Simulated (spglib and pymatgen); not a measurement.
Space group R32, hexagonal axes (No. 155); a = 15.2474 Å, b = 15.2474 Å, c = 19.2189 Å, α = 90.00°, β = 90.00°, γ = 120.00°

```
atom  site  symmetry       x       y       z
----  ----  --------  ------  ------  ------
In     18f         1  0.2502  0.3359  0.0843
In     18f         1  0.1946  0.1125  0.2295
In      6c        3.  0.0000  0.0000  0.4270
Te     18f         1  0.5655  0.0310  0.1040
Te      9d        .2  0.1681  0.1681  0.0000
Te     18f         1  0.1925  0.0494  0.3699
Te      9e        .2  0.5936  0.5936  0.5000
Te      6c        3.  0.0000  0.0000  0.1661
```

**Question.** Do the factor-group analysis of the Γ-point phonons.

**Answer.** Point group 32, 34 atoms in the primitive cell, 102 modes. Γ = 16A1 + 18A2 + 34E. Acoustic: A2 + E. IR active: 17A2 + 33E. Raman active: 16A1 + 33E. Silent: none. (Labels as in phonopy's character tables, standard setting.)

The structure is the DFT-relaxed one (GGA, GGA+U or r2SCAN) of Materials Project entry mp-669311. Analysis: spglib and pymatgen, 0.01 Å.
